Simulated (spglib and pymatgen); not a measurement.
# TlF structure problem

Here is the system:

```yaml
crystal:
  lattice:
    - [6.31616, 0.00000, 0.00000]
    - [0.00000, 2.70811, 2.73747]
    - [0.00000, -2.70811, 2.73747]
  atoms:
    - { symbol: Tl, position: [0.25352, 0.47018, 0.97018] }
    - { symbol: Tl, position: [0.74648, 0.97018, 0.47018] }
    - { symbol: F, position: [0.64744, 0.44782, 0.94782] }
    - { symbol: F, position: [0.35256, 0.94782, 0.44782] }
```

Determine the space group and list the independent atoms.

Orthorhombic, point group mm2, Pearson symbol oS8; the primitive cell holds 4 atoms. Sites, in one of the equivalent choices of origin:

Space group Aem2 (No. 39); a = 6.3162 Å, b = 5.4162 Å, c = 5.4749 Å, α = β = γ = 90.00°

```csv
atom,site,symmetry,x,y,z
Tl,4c,.m.,0.2535,0.2500,0.2202
F,4c,.m.,0.6474,0.2500,0.1978
```

The structure is the DFT-relaxed one (GGA, GGA+U or r2SCAN) of Materials Project entry mp-558134. By spglib and pymatgen, symprec 0.01 Å.
